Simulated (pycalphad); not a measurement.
All values are pycalphad results on the COST 507 light-alloy database (1999) (1 atm), not direct measurements. The database dates from 1999; later assessments differ in places, in temperatures and in the compounds included. Phase fractions are per mole of atoms.

Give the equilibrium state of Zn-9.3Al (at.%) at 450 K.

hcp (Zn), fraction 0.907, with 0.46 Al at.%; fcc, fraction 0.093, with 95.4 Al at.%.
